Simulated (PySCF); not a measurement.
Gas-phase reaction: 2 MoO3 + 4 ClO → 2 MoO2Cl2 + 3 O2

Method: PySCF energies (xtb for GFN2) plus ideal-gas RRHO corrections (1 bar). † marks an energy on the PBE0/def2-TZVP geometry and frequencies; other levels use their own. Open shells (unrestricted): ClO (multiplicity 2), O2 (multiplicity 3); the rest are closed-shell singlets. GFN2 has no spin-polarisation term. Spin-orbit splitting is ignored; it lowers the true energy and changes the entropy of ClO. Mo: scalar-relativistic def2 core potential, no spin-orbit coupling. Strong static correlation: MoO3.

```csv
level,"ΔH°(298 K), kJ"
BLYP/def2-TZVP†,-903
GFN2-xTB,-651
M06-2X/def2-TZVP†,?
PBE/def2-TZVP†,?
ωB97X-V/def2-TZVP†,-1048
```

What belongs in the gaps?


- M06-2X/def2-TZVP†, ΔH°(298 K), kJ: -1049
- PBE/def2-TZVP†, ΔH°(298 K), kJ: -951
